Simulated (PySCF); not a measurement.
Gas-phase reaction: SiH₃I = HI + 2 H + Si

Computed with PySCF and rigid-rotor harmonic-oscillator thermochemistry at 1 bar. Table values come from the NASA 1993 polynomials. † marks an energy on the PBE0/def2-TZVP geometry and frequencies; other levels use their own. Open shells (unrestricted): H (multiplicity 2), Si (multiplicity 3); the rest are closed-shell singlets. Spin-orbit splitting is ignored; it lowers the true energy and changes the entropy of Si. I: scalar-relativistic def2 core potential, no spin-orbit coupling. The table's entry may be an old estimate for SiH₃I (not checked at source).

ωB97X-V/def2-TZVP† gives ΔH°(298 K) = 938.4 kJ.

Task: What does PBE0/def2-TZVP give, and where does the table lie?

Result: PBE0/def2-TZVP: 906.6 kJ. Table: 914.4 kJ.
